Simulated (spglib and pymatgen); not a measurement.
Total pair distribution g(r) of the ideal crystal, all pairs weighted alike, broadened by a Gaussian of σ = 0.08 Å:

```
r (Å) | g(r)
      1.8 |  0.00
      1.9 |  0.01
      2.0 | ## 0.20
      2.1 | ############### 1.27
      2.2 | #################### 1.72
      2.3 | ###### 0.50
      2.4 | ## 0.14
      2.5 | ########### 0.99
      2.6 | ############################## 2.63
      2.7 | ###################### 1.97
      2.8 | ######## 0.69
      2.9 | ######### 0.78
      3.0 | #################### 1.75
      3.1 | ###################### 1.90
      3.2 | ######### 0.80
      3.3 | ##### 0.46
      3.4 | ######### 0.79
      3.5 | ######## 0.70
      3.6 | ############ 1.01
      3.7 | ################ 1.44
      3.8 | ############## 1.26
      3.9 | ############ 1.05
      4.0 | ######### 0.77
      4.1 | ######### 0.82
      4.2 | ############# 1.12
      4.3 | ############# 1.16
      4.4 | ############ 1.04
      4.5 | ########### 1.00
      4.6 | ############ 1.02
      4.7 | ########### 0.95
      4.8 | ######### 0.80
      4.9 | ######## 0.69
      5.0 | ####### 0.65
      5.1 | ###### 0.55
      5.2 | ######## 0.68
      5.3 | ######### 0.81
      5.4 | ############## 1.26
      5.5 | ################## 1.57
      5.6 | ################ 1.42
      5.7 | ################ 1.38
      5.8 | ########## 0.86
      5.9 | ########## 0.86
      6.0 | ########## 0.90
```

### Question
Pick the candidate that matches the pair distribution.
A) KY3F10, Fm-3m (No. 225), a = b = c = 11.5305 Å, α = β = γ = 90.00°
B) K2HfF6, C2/c (No. 15), a = 6.5232 Å, b = 11.3354 Å, c = 6.8310 Å, α = γ = 90.00°, β = 90.92°
C) K3YF6, P2₁/c (No. 14), a = 6.2823 Å, b = 6.5670 Å, c = 10.7795 Å, α = γ = 90.00°, β = 124.17°
D) K2MnF6, P6₃mc (No. 186), a = b = 5.6615 Å, c = 9.2052 Å, α = β = 90.00°, γ = 120.00°

### Answer
C, K3YF6, P2₁/c (No. 14), a = 6.2823 Å, b = 6.5670 Å, c = 10.7795 Å, α = γ = 90.00°, β = 124.17°

Other candidates: KY3F10, DFT-relaxed, Materials Project mp-2943; K2MnF6, DFT-relaxed, Materials Project mp-560127; K2HfF6, DFT-relaxed, Materials Project mp-14128.

Structure: Materials Project mp-13230, relaxed with DFT. (spglib and pymatgen; tolerance 0.01 Å.)
